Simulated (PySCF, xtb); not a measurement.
Si(F)2(Br)(Me) (CH3BrF2Si), SMILES F[Si](F)(Br)C.

GFN2-xTB (xtb 6.7.1) at its own geometry gives an orbital gap of 6.95 eV and a dipole moment of 4.72 D.

Geometry optimised at r2SCAN-D4/def2-SVP.

What does PBE/def2-TZVP (PySCF) give? (The exact figures need the calculation; the answer reports its results.)

gap 7.12 eV (levels -7.65 and -0.53 eV), dipole 2.29 D.
